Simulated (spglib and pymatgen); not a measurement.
```cif
data_O48P16Zn8
_chemical_formula_sum 'Zn8 P16 O48'
_space_group_name_H-M_alt 'Cc'
_space_group_IT_number 9
_space_group_name_Hall 'C -2yc'
_cell_length_a 7.65326
_cell_length_b 7.62323
_cell_length_c 16.30626
_cell_angle_alpha 90.000
_cell_angle_beta 92.166
_cell_angle_gamma 90.000
loop_
_space_group_symop_operation_xyz
  'x, y, z'
  'x, -y, z+1/2'
  'x+1/2, y+1/2, z'
  'x+1/2, -y+1/2, z+1/2'
loop_
_atom_site_label
_atom_site_type_symbol
_atom_site_symmetry_multiplicity
_atom_site_Wyckoff_symbol
_atom_site_fract_x
_atom_site_fract_y
_atom_site_fract_z
_atom_site_occupancy
Zn1 Zn 4 a 0.36600 0.30830 0.38090 1
Zn2 Zn 4 a 0.45660 0.60110 0.09680 1
P1 P 4 a 0.04690 0.51990 0.12420 1
P2 P 4 a 0.28010 0.71270 0.35260 1
P3 P 4 a 0.26710 0.02050 0.24070 1
P4 P 4 a 0.04060 0.22820 0.48850 1
O1 O 4 a 0.10520 0.73640 0.38700 1
O2 O 4 a 0.13570 0.00620 0.17220 1
O3 O 4 a 0.48340 0.15010 0.59100 1
O4 O 4 a 0.00320 0.03770 0.49900 1
O5 O 4 a 0.33530 0.53330 0.33050 1
O6 O 4 a 0.23620 0.54270 0.14140 1
O7 O 4 a 0.23600 0.14120 0.30990 1
O8 O 4 a 0.22330 0.28770 0.47670 1
O9 O 4 a 0.42110 0.19780 0.91470 1
O10 O 4 a 0.30410 0.17310 0.77320 1
O11 O 4 a 0.46870 0.17140 0.06540 1
O12 O 4 a 0.45400 0.06910 0.20660 1
```

Q: Which lines does a powder of this crystal give with neutron radiation (λ = 1.5401 Å)?

A: Simulated powder pattern, neutron, λ = 1.5401 Å (kinematic, ideal powder, no thermal factors, coherent scattering alone; the 30 strongest lines at most, above 1 %, up to 2θ = 90°):

```csv
2θ (°),I/Imax (%),hkl
17.14,22,(-1 1 1)
19.95,41,(112)
22.89,21,(-1 1 3)
23.95,16,(021)
25.32,65,(-2 0 2)
25.78,100,(022)
26.08,38,(202)
27.04,14,(-1 1 4)
27.75,27,(114)
31.65,13,(-1 1 5)
32.43,26,(115)
36.60,19,(-1 1 6)
40.24,12,(-3 1 3)
41.09,21,(133)
44.19,24,(314)
48.01,15,(041)
53.68,18,(-4 2 1)+(240)
61.85,15,(0 2 10)
62.75,12,(2 0 10)
63.41,18,(512)
65.62,17,(-4 0 8)
69.25,14,(155)
71.49,18,(-4 4 3)
71.76,14,(-1 5 6)
75.90,17,(-2 4 9)+(602)
76.78,12,(517)
77.08,13,(534)
78.75,22,(1 1 13)
80.26,17,(-2 6 2)
87.70,14,(448)
```

The structure is the DFT-relaxed one (GGA, GGA+U or r2SCAN) of Materials Project entry mp-558930. Worked out with spglib and pymatgen to 0.01 Å.
